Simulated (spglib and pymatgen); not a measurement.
TcCl3 structure problem

```
CELL_PARAMETERS angstrom
      5.10185     2.94555     7.19245
     -5.10185     2.94555     7.19245
      0.00000    -5.89111     7.19245
ATOMIC_POSITIONS crystal
  Tc 0.14480 0.37914 0.14480
  Tc 0.85520 0.62086 0.85520
  Tc 0.14480 0.14480 0.37914
  Tc 0.85520 0.85520 0.62086
  Tc 0.37914 0.14480 0.14480
  Tc 0.62086 0.85520 0.85520
  Cl 0.90882 0.37746 0.37747
  Cl 0.09118 0.62253 0.62254
  Cl 0.37746 0.90882 0.37747
  Cl 0.62253 0.09118 0.62254
  Cl 0.37746 0.37746 0.90882
  Cl 0.62253 0.62253 0.09118
  Cl 0.00969 0.32632 0.00969
  Cl 0.99031 0.67368 0.99031
  Cl 0.00969 0.00969 0.32632
  Cl 0.99031 0.99031 0.67368
  Cl 0.32632 0.00969 0.00969
  Cl 0.67368 0.99031 0.99031
  Cl 0.22008 0.53284 0.22008
  Cl 0.77992 0.46716 0.77992
  Cl 0.22008 0.22008 0.53284
  Cl 0.77992 0.77992 0.46716
  Cl 0.53284 0.22008 0.22008
  Cl 0.46716 0.77992 0.77992
```

Problem. Give the reciprocal lattice vectors (with 2π) and the volume of the Brillouin zone.

Solution. rows in 1/Å:
```
 0.6158   0.3555   0.2912
-0.6158   0.3555   0.2912
 0.0000  -0.7110   0.2912
```

Zone volume 0.3825 Å⁻³.

Problem. How many irreducible k-points remain of a Γ-centred 3×3×3 mesh, with time reversal?

Solution. 6 of 27.

Problem. Which high-symmetry points and path would a band plot use?

Solution. Several could match; the one computed here: the path of Hinuma et al. (seekpath, lattice type hR1): Γ–T, T–H_2, H_0–L, L–Γ, Γ–S_0, S_2–F, F–Γ.

```csv
point,k1,k2,k3
Γ,0.0000,0.0000,0.0000
T,0.5000,0.5000,0.5000
H_2,0.7215,0.2785,0.5000
H_0,0.5000,-0.2785,0.2785
L,0.5000,0.0000,0.0000
S_0,0.3892,-0.3892,0.0000
S_2,0.6108,0.0000,0.3892
F,0.5000,0.0000,0.5000
```

The structure is the DFT-relaxed one (GGA, GGA+U or r2SCAN) of Materials Project entry mp-1190915. Analysis: spglib and pymatgen, 0.01 Å.
